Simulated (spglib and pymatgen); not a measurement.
Space group Fm-3m (No. 225); a = b = c = 10.9122 Å, α = β = γ = 90.00°

```csv
atom,site,symmetry,x,y,z
Rb,8c,-43m,0.2500,0.2500,0.2500
Na,4b,m-3m,0.5000,0.5000,0.5000
Sm,4a,m-3m,0.0000,0.0000,0.0000
Cl,24e,4m.m,0.0000,0.0000,0.2467
```

Task: List the spots of the zero-order Laue zone for the beam along [010].

Result: one of each Friedel pair, out to 0.55 1/Å (kinematic intensities, thin crystal, no double diffraction; above 0.5 % of the strongest):

| hkl | g (1/Å) | d (Å) | I (%) |
|---|---|---|---|
| 200 | 0.183 | 5.456 | 4.0 |
| 002 | 0.183 | 5.456 | 4.0 |
| 202 | 0.259 | 3.858 | 19 |
| 2 0 -2 | 0.259 | 3.858 | 19 |
| 400 | 0.367 | 2.728 | 100 |
| 004 | 0.367 | 2.728 | 100 |
| 402 | 0.410 | 2.440 | 1.7 |
| 4 0 -2 | 0.410 | 2.440 | 1.7 |
| 204 | 0.410 | 2.440 | 1.7 |
| 2 0 -4 | 0.410 | 2.440 | 1.7 |
| 404 | 0.518 | 1.929 | 54 |
| 4 0 -4 | 0.518 | 1.929 | 54 |
| 600 | 0.550 | 1.819 | 1.1 |
| 006 | 0.550 | 1.819 | 1.1 |

The structure is the DFT-relaxed one (GGA, GGA+U or r2SCAN) of Materials Project entry mp-1114014. Analysis: spglib and pymatgen, 0.01 Å.
